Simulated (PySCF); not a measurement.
Gas-phase reaction: 2 GeH2Cl2 ⇌ GeH3Cl + GeHCl + 2 Cl

Computed with PySCF and rigid-rotor harmonic-oscillator thermochemistry at 1 bar. † marks an energy on the PBE0/def2-TZVP geometry and frequencies; other levels use their own. 6-31G* has spherical d functions here. Open shells (unrestricted): Cl (multiplicity 2, electronic degeneracy 6); the rest are closed-shell singlets. Spin-orbit splitting is ignored; it lowers the true energy and changes the entropy of Cl. B3LYP is the form with VWN-RPA correlation. Ge: all electrons, no relativistic terms. GeHCl: computed as isolated molecules; such fragments, hydroxides, amides, oligomers or adducts are transient or little studied in the gas. The harmonic model lacks anharmonicity and excited electronic states, which grow with temperature; levels with a mode under 35 cm⁻¹ are left out.

ΔH° and ΔS° at 298 K: B3LYP/6-31G* 593 kJ, 262 J/K; B3LYP/def2-TZVP† 612 kJ, 263 J/K; BLYP/def2-TZVP† 592 kJ, 263 J/K.

Problem. With the heat capacities included, give log10 K (1 bar) at 500, 800, 1000, 1800, 2000 K from B3LYP/6-31G*, B3LYP/def2-TZVP†, BLYP/def2-TZVP†.

Solution. 
| T (K) | B3LYP/6-31G* | B3LYP/def2-TZVP† | BLYP/def2-TZVP† |
|---|---|---|---|
| 500 | -48.2 | -50.2 | -48.1 |
| 800 | -25.0 | -26.2 | -24.9 |
| 1000 | -17.3 | -18.3 | -17.2 |
| 1800 | -3.7 | -4.1 | -3.6 |
| 2000 | -2.0 | -2.4 | -1.9 |
